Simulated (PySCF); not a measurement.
Gas-phase reaction: In(CH₃)₃ + 2 C₃H₅ (allyl) → InCH₃ + 2 C₄H₈ (isobutene)

Method: PySCF energies plus ideal-gas RRHO corrections (1 bar). † marks an energy on the PBE0/def2-TZVP geometry and frequencies; other levels use their own. MP2 freezes the core. Open shells (unrestricted): C₃H₅ (allyl) (multiplicity 2); the rest are closed-shell singlets. In: scalar-relativistic def2 core potential, no spin-orbit coupling. InCH₃: computed as isolated molecules; such fragments, hydroxides, amides, oligomers or adducts are transient or little studied in the gas. MP2 isn't extrapolated to the basis-set limit. Warning, spin contamination: C₃H₅ (allyl) (MP2/def2-SVP†, MP2/def2-TZVPP†).

M06-2X/def2-TZVP† gives ΔH°(298 K) = -294 kJ.

Q: What do MP2/def2-SVP†, MP2/def2-TZVPP†, PBE/def2-SVP give?

A: MP2/def2-SVP†: -354 kJ; MP2/def2-TZVPP†: -342 kJ; PBE/def2-SVP: -299 kJ. For scale, ΔH°(298 K) is -294 kJ at this level, -282 kJ at ωB97M-V/def2-TZVP†, and runs from -354 to -164 kJ over the 15 levels computed.
